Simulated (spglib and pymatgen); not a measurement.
This cell was written in a non-standard basis with a shifted origin.

```
La5Pb3S
1.0
    4.83025     8.36623     0.00000
    0.00000     0.00000    -7.15384
   -4.83025     8.36623     7.15384
La Pb S
10 6 2
Cartesian
 -0.47153  15.37044  -0.08442
  0.70478   7.75558   1.70404
 -2.82415   9.79301   1.70404
 -1.64784  11.83043   5.28096
  1.88109   9.79301  -1.87288
 -0.47153   4.21558  -3.66126
 -0.47153  15.37044   3.49250
  0.70478  11.83043   1.70404
 -1.64784   7.75558  -1.87288
 -0.47153   4.21558  -0.08434
  2.45068   4.73161  -5.44980
  0.54263   1.42678  -1.87288
  3.34456   9.79301   1.70404
 -2.37957   6.48818   1.70404
  1.43652   6.48818  -1.87288
  1.43652  13.09784  -1.87288
 -0.47153   9.79301   3.49250
 -0.47153   9.79301  -0.08442
```

Problem. Find the space group, the conventional cell and the occupied Wyckoff positions.

Solution. Hexagonal, point group 6/mmm, Pearson symbol hP18; the primitive cell holds 18 atoms. Sites, in one of the equivalent choices of origin:

Space group P6₃/mcm (No. 193); a = 9.660 Å, b = 9.660 Å, c = 7.154 Å, α = 90.00°, β = 90.00°, γ = 120.00°

```
atom  site  symmetry       x       y       z
----  ----  --------  ------  ------  ------
La      6g       m2m  0.2435  0.2435  0.2500
La      4d       3.2  0.3333  0.6667  0.0000
Pb      6g       m2m  0.6050  0.6050  0.2500
S       2b      -3.m  0.0000  0.0000  0.0000
```

Coordinates from mp-1188606 of the Materials Project (computed, not measured). Analysis: spglib and pymatgen, 0.01 Å.
